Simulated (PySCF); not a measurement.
Gas-phase reaction: 2 SnF4 ⇌ 2 SnF3 + F2

Energies from PySCF, thermal terms from the rigid-rotor harmonic-oscillator model, ideal gas at 1 bar. † marks an energy on the PBE0/def2-TZVP geometry and frequencies. MP2 freezes the core. Open shells (unrestricted): SnF3 (multiplicity 2); the rest are closed-shell singlets. Sn: scalar-relativistic def2 core potential, no spin-orbit coupling. SnF3: computed as isolated molecules; such fragments, hydroxides, amides, oligomers or adducts are transient or little studied in the gas. MP2 isn't extrapolated to the basis-set limit.

BLYP/def2-TZVP† gives ΔH°(298 K) = 638 kJ.

**Question.** What do MP2/def2-TZVPP†, ωB97M-V/def2-TZVP†, HF/def2-TZVP† give?

**Answer.** MP2/def2-TZVPP†: 782 kJ; ωB97M-V/def2-TZVP†: 727 kJ; HF/def2-TZVP†: 741 kJ. For scale, ΔH°(298 K) is 638 kJ at this level, 727 kJ at ωB97M-V/def2-TZVP†, and runs from 627 to 782 kJ over the 17 levels computed.
